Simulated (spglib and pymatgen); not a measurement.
Space group Pnma (No. 62); a = 7.482 Å, b = 10.643 Å, c = 11.309 Å, α = β = γ = 90.00°

```json
[
 {"atom": "Tl", "site": "8d", "symmetry": "1", "x": "0.0481", "y": "0.5771", "z": "0.1373"},
 {"atom": "Tl", "site": "4c", "symmetry": ".m.", "x": "0.4106", "y": "0.2500", "z": "0.2749"},
 {"atom": "Fe", "site": "8d", "symmetry": "1", "x": "0.0336", "y": "0.6272", "z": "0.4673"},
 {"atom": "S", "site": "4c", "symmetry": ".m.", "x": "0.2343", "y": "0.2500", "z": "0.0265"},
 {"atom": "S", "site": "8d", "symmetry": "1", "x": "0.1346", "y": "0.0512", "z": "0.3829"},
 {"atom": "S", "site": "4c", "symmetry": ".m.", "x": "0.1156", "y": "0.2500", "z": "0.6661"}
]
```

Task: Do the factor-group analysis of the Γ-point phonons.

Result: Point group mmm, 36 atoms in the primitive cell, 108 modes. Γ = 15Ag + 12B1g + 15B2g + 12B3g + 12Au + 15B1u + 12B2u + 15B3u. Acoustic: B1u + B2u + B3u. IR active: 14B1u + 11B2u + 14B3u. Raman active: 15Ag + 12B1g + 15B2g + 12B3g. Silent: 12Au. (Labels as in phonopy's character tables, standard setting.)

Task: State what symmetry allows for the dielectric, piezoelectric and elastic tensors.

Result: 
```
Property                                                                               Result
------------------------  -------------------------------------------------------------------
Point group                                                                               mmm
Centre of inversion                                                                       yes
Chiral (Sohncke) group                                                                     no
Spontaneous polarisation                                                            forbidden
Dielectric tensor                                       3 independent; non-zero ε11, ε22, ε33
Piezoelectric tensor                                                                 all zero
Elastic tensor            9 independent; non-zero C11, C12, C13, C22, C23, C33, C44, C55, C66
```

(Cartesian frame: a along x, b in the xy plane; Voigt indices.)

Structure: Materials Project mp-541140, relaxed with DFT. (spglib and pymatgen; tolerance 0.01 Å.)
